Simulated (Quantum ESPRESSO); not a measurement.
Field gradients of Cs2RbSbI6 from PBE PAW (JTH datasets; density from pw.x of a modified build of Quantum ESPRESSO, gradients reconstructed from it by a script). The input of pw.x:

```
&CONTROL
  calculation = 'scf'
  prefix = 'x'
  pseudo_dir = './pseudo'
  outdir = './out'
  tprnfor = .true.
/
&SYSTEM
  ibrav = 0
  nat = 10
  ntyp = 4
  ecutwfc = 40
  ecutrho = 160
  occupations = 'fixed'
  nbnd = 46
/
&ELECTRONS
  conv_thr = 1e-11
/
ATOMIC_SPECIES
Cs 132.905 Cs.GGA_PBE-JTH.UPF
Rb 85.468 Rb.GGA_PBE-JTH.UPF
Sb 121.760 Sb.GGA_PBE-JTH.UPF
I 126.904 I.GGA_PBE-JTH.UPF
CELL_PARAMETERS angstrom
    0.000000000000     6.524550000000     6.524550000000
    6.524550000000     0.000000000000     6.524550000000
    6.524550000000     6.524550000000     0.000000000000
ATOMIC_POSITIONS crystal
Cs     0.750000000000     0.750000000000     0.750000000000
Cs     0.250000000000     0.250000000000     0.250000000000
Rb     0.500000000000     0.500000000000     0.500000000000
Sb     0.000000000000     0.000000000000     0.000000000000
I      0.767720000000     0.232280000000     0.232280000000
I      0.232280000000     0.767720000000     0.767720000000
I      0.232280000000     0.767720000000     0.232280000000
I      0.767720000000     0.232280000000     0.767720000000
I      0.232280000000     0.232280000000     0.767720000000
I      0.767720000000     0.767720000000     0.232280000000
K_POINTS automatic
3 3 3 0 0 0
```
The cell comes from the Materials Project (a computed structure). It is Cs2RbSbI6 in Fm-3m; whether this form has been observed was not checked. Stability against distortions was not tested.

Vzz is the sum of three terms, each taken along its main axis: the smooth valence density, the ions (nucleus and frozen core) with the augmentation charges of all other spheres, and the all-electron minus smooth density in the atom's own sphere. The split hangs on the datasets.  Cores are frozen. I had no test against all-electron runs. Spin–orbit coupling is left out, a limit on I.

| site | smooth valence density | ions and other spheres | own sphere | Vzz (a.u.) |
|---|---|---|---|---|
| I (atoms 5, 6, 7, 8, 9, 10) | -0.087 | 0.127 | ___ | ___ |

Question: Fill in the missing entries.

Answer: 
- I (atoms 5, 6, 7, 8, 9, 10), own sphere: 3.871
- I (atoms 5, 6, 7, 8, 9, 10), Vzz (a.u.): 3.911
